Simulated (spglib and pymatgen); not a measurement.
Space group Pmmn, origin choice 1 (No. 59); a = 4.344 Å, b = 5.499 Å, c = 4.983 Å, α = β = γ = 90.00°

```csv
atom,site,symmetry,x,y,z
Cu,2b,mm2,0.5000,0.0000,0.2967
Cu,4e,m..,0.0000,0.2483,0.1488
Sb,2a,mm2,0.0000,0.0000,0.6600
```

Q: What layers does a cut along (100) meet, and what is the surface unit cell?

A: Surface mesh 4.983 Å × 5.499 Å, angle 90.0°, area 27.40 Å². The stacking repeats (up to a lateral shift) every 4.344 Å. Layers (atoms within 0.1 Å grouped), per mesh:

```
layer  height (Å)   atoms  gap to next (Å)
-----  ----------  ------  ---------------
1            0.00  Cu3 Sb             2.17
2            2.17  Cu3 Sb             2.17
```

The structure is the DFT-relaxed one (GGA, GGA+U or r2SCAN) of Materials Project entry mp-20900. By spglib and pymatgen, symprec 0.01 Å.
